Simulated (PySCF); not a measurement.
Gas-phase reaction: Ti(NH2)4 + 2 F2 = TiF4 + 2 H2 + 2 N2H2

Energies from PySCF, thermal terms from the rigid-rotor harmonic-oscillator model, ideal gas at 1 bar. † marks an energy on the PBE0/def2-TZVP geometry and frequencies; other levels use their own. CCSD(T) freezes the core. 6-31G* has spherical d functions here. All species are closed-shell singlets. B3LYP is the form with VWN-RPA correlation. Ti(NH2)4: computed as isolated molecules; such fragments, hydroxides, amides, oligomers or adducts are transient or little studied in the gas. CCSD(T) isn't extrapolated to the basis-set limit. The harmonic model lacks anharmonicity and excited electronic states, which grow with temperature; levels with a mode under 35 cm⁻¹ are left out. Warning, large T1 diagnostic: Ti(NH2)4, TiF4 (CCSD(T)/def2-SVP†).

ΔH° and ΔS° at 298 K: B3LYP/6-31G* -956 kJ, 210 J/K; BLYP/def2-TZVP† -928 kJ, 211 J/K; CCSD(T)/def2-SVP† -962 kJ, 211 J/K; HF/6-31G* -1054 kJ, 218 J/K; HF/def2-TZVP† -1012 kJ, 211 J/K; M06-2X/def2-TZVP† -886 kJ, 211 J/K.

Problem. With the heat capacities included, give log10 K (1 bar) at 500, 600, 1000, 1600, 1800 K from B3LYP/6-31G*, BLYP/def2-TZVP†, CCSD(T)/def2-SVP†, HF/6-31G*, HF/def2-TZVP†, M06-2X/def2-TZVP†.

Solution. 
```tsv
T (K)	B3LYP/6-31G*	BLYP/def2-TZVP†	CCSD(T)/def2-SVP†	HF/6-31G*	HF/def2-TZVP†	M06-2X/def2-TZVP†
500	110.8	107.8	111.4	121.4	116.7	103.5
600	94.0	91.6	94.6	103.0	98.9	88.0
1000	60.4	58.9	60.7	65.9	63.3	56.8
1600	41.2	40.3	41.4	44.9	43.1	39.0
1800	37.6	36.8	37.8	40.9	39.3	35.6
```
